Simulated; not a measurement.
Candidate structures and what became of them. [C2H6ClGe]+. Multiplicity 1 throughout.

Start A:

```xyz
10

C      1.7471     0.2942     0.0000
Ge     0.0002    -0.7144     0.0000
C     -1.7467     0.2942     0.0000
Cl     0.0002    -2.7315     0.0000
H      2.6932     0.8404     0.0000
H      2.2917    -0.6491     0.0000
H      1.2011     1.2399     0.0000
H     -2.6921     0.8400     0.0000
H     -2.2927    -0.6516     0.0000
H     -1.2019     1.2377     0.0000
```
Charge +1, spin multiplicity 1.

Calculation: PBE/def2-TZVP, restricted.

|  | start | first stationary point | final structure | point group; torsions C1-Ge2-C3-H8, H5-C1-Ge2-C3 (°) | ΔE (kcal/mol) |
|---|---|---|---|---|---|
| A | flat 2D drawing taken as the geometry | minimum | same bonds | C2; 107, 107 | 0.0 |
| B | torsions set: C1-Ge2-C3-H8 = -60 deg, H5-C1-Ge2-C3 = -60 deg | saddle of order 1 or more (C2v; mode on H; against the end: another conformation, C–Ge–C–H torsions 57/58/59/61/178/180° against 20/23/96/99/143/146°) | same bonds | C2; -99, -96 | 0.0 |
| C | torsions set: C1-Ge2-C3-H8 = -60 deg, H5-C1-Ge2-C3 = 90 deg | minimum | same bonds | C2; -15, 107 | 0.0 |
| D | reference geometry (rough xTB geometry) | not proven a minimum | same bonds | C2; 116, 115 | 0.0 |

A symmetric start tends to keep its symmetry and may stop on a saddle point; such points were followed down their imaginary modes. ΔE is the electronic energy of the final structure above the lowest one found. Bonds are judged by distance (1.2 times the sum of covalent radii, 1.32 for bridging hydrogen, 1.5 where pieces are held stiffly; atoms across a flat four-ring of two O, N, S or halogen bridges, and doubly bridged s-block atoms, are not joined). A few starts can't show that the lowest structure is among them.
A: The run left the plane of its flat start without a push: numerical noise or an electronic solution of lower symmetry broke it.
